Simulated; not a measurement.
```cif
data_Mn2Si2
_chemical_formula_sum 'Mn2 Si2'
_space_group_name_H-M_alt 'P63/mmc'
_space_group_IT_number 194
_space_group_name_Hall '-P 6c 2c'
_cell_length_a 2.75057
_cell_length_b 2.75057
_cell_length_c 7.07707
_cell_angle_alpha 90.000
_cell_angle_beta 90.000
_cell_angle_gamma 120.000
loop_
_atom_site_label
_atom_site_type_symbol
_atom_site_symmetry_multiplicity
_atom_site_Wyckoff_symbol
_atom_site_fract_x
_atom_site_fract_y
_atom_site_fract_z
_atom_site_occupancy
Mn1 Mn 2 a 0.00000 0.00000 0.00000 1
Si1 Si 2 c 0.33333 0.66667 0.25000 1
```

### Question
Decompose the zone-centre vibrations into irreducible representations and say which are IR or Raman active.

### Answer
Point group 6/mmm, 4 atoms in the primitive cell, 12 modes. Γ = B1g + E2g + 2A2u + B2u + 2E1u + E2u. Acoustic: A2u + E1u. IR active: A2u + E1u. Raman active: E2g. Silent: B1g + B2u + E2u. (Labels as in phonopy's character tables, standard setting.)

Cell and atoms are relaxed ones (PBE, magnetic, in a state not proven the lowest, no dispersion term). This is a model phase: the elements were set into a structure type, and it need not exist. By spglib and pymatgen, symprec 0.01 Å.
